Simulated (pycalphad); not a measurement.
# Phase fractions of Cr-83.37Cu (wt.%)

CALPHAD calculation (pycalphad, COST 507 light-alloy database (1999)), 1 atm. The data set is of 1999 and partly superseded. Amounts are mole fractions of atoms. Kinetics are ignored, which matters at the lower temperatures.

```tsv
T (°C)	LIQUID	BCC_A2	FCC_A1
1527	1.000	-	-
1427	0.914	0.086	-
1327	0.860	0.140	-
1227	0.837	0.163	-
1127	0.823	0.177	-
1027	-	…	…
927	-	0.194	0.806
827	-	0.195	0.805
727	-	0.196	0.804
627	-	0.196	0.804
527	-	0.196	0.804
427	-	0.196	0.804
327	-	0.196	0.804
227	-	0.196	0.804
```

Q: Some entries are withheld; supply them.

A: 
- 1027, BCC_A2: 0.191
- 1027, FCC_A1: 0.809

FCC_A1 is fcc; BCC_A2 is bcc.
